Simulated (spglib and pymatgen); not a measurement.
## SmPPd in P6₃/mmc

Space group P6₃/mmc (No. 194); a = 4.190 Å, b = 4.190 Å, c = 7.737 Å, α = 90.00°, β = 90.00°, γ = 120.00°

| atom | site | symmetry | x | y | z |
|---|---|---|---|---|---|
| Sm | 2a | -3m. | 0.0000 | 0.0000 | 0.0000 |
| P | 2d | -6m2 | 0.6667 | 0.3333 | 0.2500 |
| Pd | 2c | -6m2 | 0.3333 | 0.6667 | 0.2500 |

Question: How many optical modes are there at Γ, of which symmetry, and which show in IR and Raman spectra?

Answer: Point group 6/mmm, 6 atoms in the primitive cell, 18 modes. Γ = 2B1g + 2E2g + 3A2u + B2u + 3E1u + E2u. Acoustic: A2u + E1u. IR active: 2A2u + 2E1u. Raman active: 2E2g. Silent: 2B1g + B2u + E2u. (Labels as in phonopy's character tables, standard setting.)

Coordinates from mp-10868 of the Materials Project (computed, not measured). Worked out with spglib and pymatgen to 0.01 Å.
